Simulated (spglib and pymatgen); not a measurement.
**Eu(CoSi)2: one structure**

A powder of Eu(CoSi)$_{2}$ is tetragonal.

Simulated powder pattern, Cu Kα, λ = 1.54184 Å (kinematic, ideal powder, no thermal factors, no anomalous dispersion; the 18 strongest lines at most, above 1 %, up to 2θ = 90°):

| 2θ (°) | I/Imax (%) |
|---|---|
| 24.49 | 52 |
| 32.51 | 7.3 |
| 35.17 | 66 |
| 35.43 | 20 |
| 37.16 | 100 |
| 46.64 | 40 |
| 50.78 | 17 |
| 53.37 | 13 |
| 59.73 | 28 |
| 59.91 | 16 |
| 64.75 | 24 |
| 68.09 | 12 |
| 71.41 | 12 |
| 74.98 | 4.3 |
| 79.01 | 6.2 |
| 79.17 | 7.0 |
| 80.21 | 20 |
| 89.69 | 3.6 |

What lattice and cell parameters give these lines?

Centring I, a = b = 3.8947 Å, c = 10.1338 Å, α = β = γ = 90.00°. Lines: 24.49° (101), 32.51° (110), 35.17° (103), 35.43° (004), 37.16° (112), 46.64° (200), 50.78° (105), 53.37° (211), 59.73° (213), 59.91° (204), 64.75° (116), 68.09° (220), 71.41° (215), 74.98° (008), 79.01° (303), 79.17° (224), 80.21° (312), 89.69° (305). The structure behind the pattern has space group I4/mmm (No. 139); the lines alone need not fix it.

Structure: Materials Project mp-672294, relaxed with DFT. (spglib and pymatgen; tolerance 0.01 Å.)
